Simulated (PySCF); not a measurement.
Gas-phase reaction: BCl3.NH3 + BHCl2 → 2 BCl2 + HCl + NH3

Computed with PySCF and rigid-rotor harmonic-oscillator thermochemistry at 1 bar. † marks an energy on the PBE0/def2-TZVP geometry and frequencies; other levels use their own. CCSD(T) freezes the core. Open shells (unrestricted): BCl2 (multiplicity 2); the rest are closed-shell singlets. Adducts (BCl3.NH3) have no counterpoise correction, and HF, PBE, BLYP, B3LYP and PBE0 lack dispersion. BCl3.NH3: computed as isolated molecules; such fragments, hydroxides, amides, oligomers or adducts are transient or little studied in the gas. CCSD(T) isn't extrapolated to the basis-set limit; its ΔH°(298 K) is 609.5 kJ in def2-SVP and 593.2 kJ in def2-TZVPP. The harmonic model lacks anharmonicity and excited electronic states, which grow with temperature; levels with a mode under 35 cm⁻¹ are left out. Internal rotation in BCl3.NH3 is treated as a harmonic vibration of one conformer, which makes the entropy rough.

```csv
level,"ΔE electronic, kJ","ΔH°(298 K), kJ","ΔS°(298 K), J/K","ΔG°(1400 K), kJ"
BLYP/def2-TZVP†,549,525,321,85
CCSD(T)/def2-TZVPP†,617,593,321,154
M06-2X/def2-TZVP†,630,606,321,166
PBE/def2-SVP,635,613,316,181
PBE0/def2-QZVP†,600,576,321,136
r2SCAN/def2-TZVP†,592,568,321,129
LDA/def2-TZVP†,694,670,321,231
ωB97M-V/def2-TZVP†,648,624,321,185
```
ΔH° is lowest at BLYP/def2-TZVP† and highest at LDA/def2-TZVP†. No reference value is set beside these.
